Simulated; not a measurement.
Run on GaAs (R3m, 2 atoms in the cell): relaxation of the atoms.

Method of the run: PBEsol, default PAW files made with PBE (plane waves).

The change in words: one atom moved by 0.15 angstrom; relax: default → atoms; relax.f_tol: default → 0.002 eV/Å. Reference geometry:
```
GaAs
1.0
    0.00000     2.83913     2.83913
    2.83913     0.00000     2.83913
    2.83913     2.83913     0.00000
Ga As
1 1
Cartesian
  0.00000   0.00000   0.00000
  1.41956   1.41956   1.41956
```

Reference input (self-consistent single point, DFT, PBEsol, plane waves, default PAW files made with PBE): basis.ecutwfc = 420 eV; kpoints.mp_grid.grid = 8 8 8; hamiltonian.xc = pbesol; hamiltonian.pseudopotentials = {kind: paw} (the program's default PAW files); scf.occupations.method = fermi_dirac; scf.occupations.width = 0.02 eV. This run's input differs from it in these lines:

```diff
@@ -6,3 +6,3 @@
   atoms:
-    - { symbol: Ga, position: [0.00000000, 0.00000000, 0.00000000] }
+    - { symbol: Ga, position: [0.01525200, 0.01525200, 0.01525200] }
     - { symbol: As, position: [0.25000000, 0.25000000, 0.25000000] }
@@ -21,2 +21,4 @@
     width: 0.02
+relax:
+  f_tol: 0.002
 output:
```

Log, with long lists cut:

```
   [... SCF lines of the steps left out ...]
relax step   1: F+E_penalty+E_count = -8556.73583859 eV  Δ(F+E_penalty+E_count) = +0.000e0 eV  max|allowed force component| = 9.791e-1 eV/Å  Δτ_max = 0.0000 Å  (6 SCF iters, dr2 threshold 1.00e-7 eV, accepted)
relax step   2: F+E_penalty+E_count = -8556.84257308 eV  Δ(F+E_penalty+E_count) = -1.067e-1 eV  max|allowed force component| = 2.719e-1 eV/Å  Δτ_max = 0.0506 Å  (5 SCF iters, dr2 threshold 5.99e-5 eV, accepted)
relax step   3: F+E_penalty+E_count = -8556.85377034 eV  Δ(F+E_penalty+E_count) = -1.120e-2 eV  max|allowed force component| = 4.371e-3 eV/Å  Δτ_max = 0.0239 Å  (4 SCF iters, dr2 threshold 4.62e-6 eV, accepted)
relax step   4: F+E_penalty+E_count = -8556.85377181 eV  Δ(F+E_penalty+E_count) = -1.474e-6 eV  max|allowed force component| = 4.559e-3 eV/Å  Δτ_max = 0.0000 Å  (4 SCF iters, accepted)
relax step   5: F+E_penalty+E_count = -8556.85377530 eV  Δ(F+E_penalty+E_count) = -3.487e-6 eV  max|allowed force component| = 3.345e-5 eV/Å  Δτ_max = 0.0004 Å  (3 SCF iters, accepted)
the relaxation is at rest under the 6 symmetry operations that the run kept from its start: a minimum is not shown …
Stability not checked: this state was not tested for a lower state beside it, because too few of the mixer's solves of this state at the end of the SCF gave a …
Free energy (F): -8556.853775 eV
Internal energy: -8556.853775 eV  (E = F + TS)
E sigma→0 (E₀):  -8556.853775 eV
Entropy (-TS):   -0.000000 eV (-0.000 meV/atom)
Fermi energy:    8.059720 eV
--- Forces (eV/Å), atoms counted from 1 ---
  atom   1  Ga     0.00003612     0.00003612     0.00003612
   [... lines left out ...]
--- Relaxed structure (5 steps of the walk, 5 accepted, 0 SCFs on fresh bases) ---
  F+E_penalty+E_count = -8556.85377530 eV   max|allowed force component| = 3.345e-5 eV/Å
  atoms:
    - { symbol: Ga, position: [0.007625738681562703, 0.0076257386815626995, 0.0076257386815626995] }
    - { symbol: As, position: [0.2576262613184373, 0.2576262613184373, 0.2576262613184373] }
```

The run converged. 

Summary of the result:
Free energy E − TS (on the zero of these files): -8556.8538 eV
Gap on the k-point mesh: 0.35 eV
Pressure: -0.71 GPa
Relaxation steps: 5

The starting cell has typed, rounded lattice constants, without a prior relaxation at this level. Its lattice was rescaled by up to half a per cent. For this run, on top of that: one atom moved by 0.15 angstrom. The relaxation keeps the symmetry of its start, so its end need not be a minimum. The program's pressure includes its estimate of the finite-basis (Pulay) stress.

Keys are those of the program.
